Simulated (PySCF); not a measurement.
Gas-phase reaction: 3 H2SiO + 5 O = Si2O(OH)6 + SiO

Computed with PySCF and rigid-rotor harmonic-oscillator thermochemistry at 1 bar. † marks an energy on the PBE0/def2-TZVP geometry and frequencies. CCSD(T) freezes the core. Open shells (unrestricted): O (multiplicity 3); the rest are closed-shell singlets. Spin-orbit splitting is ignored; it lowers the true energy and changes the entropy of O. H2SiO, Si2O(OH)6: computed as isolated molecules; such fragments, hydroxides, amides, oligomers or adducts are transient or little studied in the gas. CCSD(T) isn't extrapolated to the basis-set limit. Warning, large T1 diagnostic: H2SiO, SiO (CCSD(T)/def2-SVP†).

CCSD(T)/def2-SVP† gives ΔH°(298 K) = -3156 kJ.

Question: What do LDA/def2-TZVP†, r2SCAN/def2-TZVP†, M06-2X/def2-TZVP† give?

Answer: LDA/def2-TZVP†: -4093 kJ; r2SCAN/def2-TZVP†: -3450 kJ; M06-2X/def2-TZVP†: -3552 kJ. For scale, ΔH°(298 K) is -3156 kJ at this level, -3484 kJ at ωB97M-V/def2-TZVP†, and runs from -4520 to -2260 kJ over the 18 levels computed.
